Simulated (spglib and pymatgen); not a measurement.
Film: NaCeS2, R-3m, hexagonal axes (No. 166), a = b = 4.1699 Å, c = 19.8085 Å, α = β = 90.00°, γ = 120.00°.

Substrate: Cu, Fm-3m (No. 225), a = b = c = 3.5774 Å, α = β = γ = 90.00°; face (111).

Problem. Find a small coincidence cell for low-index faces of NaCeS2 on Cu (111), and its misfit.

Solution. Several could match; the one computed here: lattice matching after Zur and McGill, cells up to 250 Å², about 3 % in length and 1 % in angle, strain as put on the film; geometry alone, chemistry at the interface ignored.

```json
[
 {"film face": "(001)", "film meshes": "7", "substrate meshes": "19", "area (Å²)": "105.3", "side 1 (Å)": "11.03", "side 2 (Å)": "11.03", "angle (°)": "60.0", "strain 1 (%)": "-0.1", "strain 2 (%)": "-0.1"},
 {"film face": "(100)", "film meshes": "none", "substrate meshes": "–", "area (Å²)": "–", "side 1 (Å)": "–", "side 2 (Å)": "–", "angle (°)": "–", "strain 1 (%)": "–", "strain 2 (%)": "–"},
 {"film face": "(110)", "film meshes": "5", "substrate meshes": "42", "area (Å²)": "232.8", "side 1 (Å)": "13.39", "side 2 (Å)": "17.71", "angle (°)": "79.1", "strain 1 (%)": "-0.3", "strain 2 (%)": "-2.2"},
 {"film face": "(012)", "film meshes": "8", "substrate meshes": "44", "area (Å²)": "243.8", "side 1 (Å)": "11.03", "side 2 (Å)": "22.48", "angle (°)": "79.6", "strain 1 (%)": "+1.1", "strain 2 (%)": "+3.1"}
]
```

Cu: The structure is the DFT-relaxed one (GGA, GGA+U or r2SCAN) of Materials Project entry mp-30.

Structure: Materials Project mp-1221073, relaxed with DFT. By spglib and pymatgen, symprec 0.01 Å.
